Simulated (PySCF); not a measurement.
Gas-phase reaction: GeI₄ + GeCl₄ + 4 CCl₃ ⇌ 2 GeI₂ + 4 CCl₄

Energies from PySCF (xtb for GFN2), thermal terms from the rigid-rotor harmonic-oscillator model, ideal gas at 1 bar. † marks an energy on the PBE0/def2-TZVP geometry and frequencies; other levels use their own. CCSD(T) freezes the core. Open shells (unrestricted): CCl₃ (multiplicity 2); the rest are closed-shell singlets. GFN2 has no spin-polarisation term. B3LYP is the form with VWN-RPA correlation. I: scalar-relativistic def2 core potential, no spin-orbit coupling. Ge: all electrons, no relativistic terms. CCSD(T) isn't extrapolated to the basis-set limit.

```
level               ΔH°(298 K), kJ
------------------  --------------
B3LYP/def2-TZVP†                62
BLYP/def2-TZVP†                 20
CCSD(T)/def2-SVP†               47
GFN2-xTB                      -227
HF/def2-TZVP†           (withheld)
PBE0/def2-QZVP†         (withheld)
PBE0/def2-SVP†          (withheld)
PBE0/def2-TZVP                  92
r2SCAN/def2-TZVP†              128
LDA/def2-TZVP†                 -33
ωB97X-V/def2-TZVP†      (withheld)
```

Problem. Fill in the missing entries.

Solution. 
- HF/def2-TZVP†, ΔH°(298 K), kJ: 329
- PBE0/def2-QZVP†, ΔH°(298 K), kJ: 93
- PBE0/def2-SVP†, ΔH°(298 K), kJ: 68
- ωB97X-V/def2-TZVP†, ΔH°(298 K), kJ: 90
